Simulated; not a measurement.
# Effort and miss along a sweep of basis.ecutwfc: a sheet of Te3As2 (5 atoms in the cell)

```
CELL_PARAMETERS angstrom
      3.89628     0.00000     0.00000
     -1.94814     3.37428     0.00000
      0.00000     0.00000    20.80067
ATOMIC_POSITIONS crystal
  As 0.33333 0.66667 0.41435
  As 0.00000 0.00000 0.58565
  Te 0.00000 0.00000 0.33653
  Te 0.66667 0.33333 0.50000
  Te 0.33333 0.66667 0.66347
```

Method: PBE, harder PAW files (source: dft) (plane waves).

Base settings: basis.ecutwfc = 640 eV; kpoints.mp_grid.grid = 7 7 1; hamiltonian.xc = pbe; hamiltonian.pseudopotentials = {kind: paw, source: dft}; scf.occupations.method = methfessel_paxton; scf.occupations.width = 0.1 eV.

Misses are taken against the tightest run, 1280 eV, which need not be fully converged itself. The energy is the free energy per atom.

The count of work is k-points × plane waves × bands × iterations; it is no time, and leaves out set-up, grids and terms that scale otherwise. 

The starting cell was generated: these elements placed on a structure prototype, without a prior relaxation; it need not be a known phase or ordering of this composition. Spin-orbit coupling is off.

```csv
basis.ecutwfc,energy less reference (meV/atom),largest difference in the force on any atom (eV/Å),gap on the mesh less reference (eV),count of work / reference
255 eV,30569.97,0.258,0.196,0.099
320 eV,7792.52,0.095,0.115,0.14
385 eV,1685.06,0.045,0.031,0.19
450 eV,283.95,0.003,0.007,0.21
510 eV,36.47,0.001,0.001,0.25
575 eV,2.04,0.000,0.000,0.30
640 eV,0.53,0.000,0.000,0.35
735 eV,0.30,0.000,0.000,0.44
830 eV,0.24,0.000,0.000,0.52
960 eV,0.12,0.000,0.000,0.65
1120 eV,0.08,0.000,0.000,0.82
1280 eV,0.00,0.000,0.000,1.0
```

Coarsest setting among those run that, with all tighter ones, holds the energy within 10 meV/atom of the reference: 575 eV, off by 2.0 meV/atom; it needs 0.30 of the reference's count of work.

Coarsest setting among those run that, with all tighter ones, holds the energy within 1 meV/atom of the reference: 640 eV, off by 0.53 meV/atom; it needs 0.35 of the reference's count of work.

The step from 255 eV to 510 eV: it takes the miss in the energy from 31000 to 36 meV/atom, for 2.5 times the count of work.

Keys are those of the program.
